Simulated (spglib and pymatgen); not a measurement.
**SrCuTeF: a form to analyse**

An unreduced description of a crystal follows.

```xyz
8
Lattice="-4.1999 -0.7288 0.3421 1.8804 -9.6815 2.4609 1.6831 -6.9882 5.7767" Properties=species:S:1:pos:R:3 pbc="T T T"
Cu    -3.1878    -1.9734     0.7537
Cu     0.6940    -9.9439     4.7015
F     -0.1476    -6.4498     1.8131
F     -2.3462    -5.4675     3.6421
Sr    -0.4945    -4.0726     2.6191
Sr    -1.9993    -7.8448     2.8361
Te     0.3029    -7.3831     5.3557
Te    -1.1136   -11.5224     5.8762
```

Task: Reduce this cell to its standard setting and name the space group.

Result: Tetragonal, point group 4/mmm, Pearson symbol tP8; the primitive cell holds 8 atoms. Sites, in one of the equivalent choices of origin:

Space group P4/nmm, origin choice 1 (No. 129); a = 4.276 Å, b = 4.276 Å, c = 9.222 Å, α = 90.00°, β = 90.00°, γ = 90.00°

| atom | site | symmetry | x | y | z |
|---|---|---|---|---|---|
| Sr | 2c | 4mm | 0.5000 | 0.0000 | 0.1475 |
| Cu | 2b | -4m2 | 0.5000 | 0.5000 | 0.5000 |
| Te | 2c | 4mm | 0.0000 | 0.5000 | 0.3263 |
| F | 2a | -4m2 | 0.0000 | 0.0000 | 0.0000 |

Coordinates from mp-1091416 of the Materials Project (computed, not measured). Analysis: spglib and pymatgen, 0.01 Å.
